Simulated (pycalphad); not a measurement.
**Phase fractions of Al-5.07Fe-0.39Mg-0.87Cu (at.%)**

Computed with pycalphad from the COST 507 light-alloy database (1999), at 1 atm. These are 1990s assessments: newer ones move some temperatures and phases. The system is extrapolated from its subsystems; higher-order compounds may be missing. Phase fractions are per mole of atoms. Diffusion is slow at the low end, where real alloys seldom reach equilibrium.

```json
[
 {"T (K)": "1200", "liquid": "1.000", "AL13FE4": "-", "fcc": "-", "ALCU_THETA": "-", "SPHASE": "-"},
 {"T (K)": "1150", "liquid": "0.964", "AL13FE4": "0.036", "fcc": "-", "ALCU_THETA": "-", "SPHASE": "-"},
 {"T (K)": "1100", "liquid": "0.908", "AL13FE4": "0.092", "fcc": "-", "ALCU_THETA": "-", "SPHASE": "-"},
 {"T (K)": "1050", "liquid": "0.868", "AL13FE4": "0.132", "fcc": "-", "ALCU_THETA": "-", "SPHASE": "-"},
 {"T (K)": "1000", "liquid": "0.839", "AL13FE4": "0.161", "fcc": "-", "ALCU_THETA": "-", "SPHASE": "-"},
 {"T (K)": "950", "liquid": "0.819", "AL13FE4": "0.181", "fcc": "-", "ALCU_THETA": "-", "SPHASE": "-"},
 {"T (K)": "900", "liquid": "0.145", "AL13FE4": "0.211", "fcc": "0.644", "ALCU_THETA": "-", "SPHASE": "-"},
 {"T (K)": "850", "liquid": "-", "AL13FE4": "0.214", "fcc": "0.786", "ALCU_THETA": "-", "SPHASE": "-"},
 {"T (K)": "800", "liquid": "-", "AL13FE4": "0.214", "fcc": "0.786", "ALCU_THETA": "-", "SPHASE": "-"},
 {"T (K)": "750", "liquid": "-", "AL13FE4": "0.215", "fcc": "0.785", "ALCU_THETA": "-", "SPHASE": "-"},
 {"T (K)": "700", "liquid": "-", "AL13FE4": "0.215", "fcc": "[?]", "ALCU_THETA": "[?]", "SPHASE": "-"},
 {"T (K)": "650", "liquid": "-", "AL13FE4": "0.215", "fcc": "0.771", "ALCU_THETA": "0.014", "SPHASE": "-"},
 {"T (K)": "600", "liquid": "-", "AL13FE4": "0.215", "fcc": "0.765", "ALCU_THETA": "0.019", "SPHASE": "-"},
 {"T (K)": "550", "liquid": "-", "AL13FE4": "0.215", "fcc": "0.762", "ALCU_THETA": "0.022", "SPHASE": "trace"},
 {"T (K)": "500", "liquid": "-", "AL13FE4": "0.216", "fcc": "0.758", "ALCU_THETA": "0.019", "SPHASE": "0.007"},
 {"T (K)": "450", "liquid": "-", "AL13FE4": "0.216", "fcc": "0.756", "ALCU_THETA": "0.017", "SPHASE": "0.011"},
 {"T (K)": "400", "liquid": "-", "AL13FE4": "0.216", "fcc": "0.755", "ALCU_THETA": "0.016", "SPHASE": "0.014"},
 {"T (K)": "350", "liquid": "-", "AL13FE4": "0.216", "fcc": "0.754", "ALCU_THETA": "0.015", "SPHASE": "0.015"}
]
```

### Question
Complete the blanks.

### Answer

- 700, fcc: 0.780
- 700, ALCU_THETA: 0.006

Database names, with the compositions (at.%) that they take in these runs: AL13FE4: Al 76 Fe 24; ALCU_THETA: Al 67 Cu 33; SPHASE: Al 50 Mg 25 Cu 25.
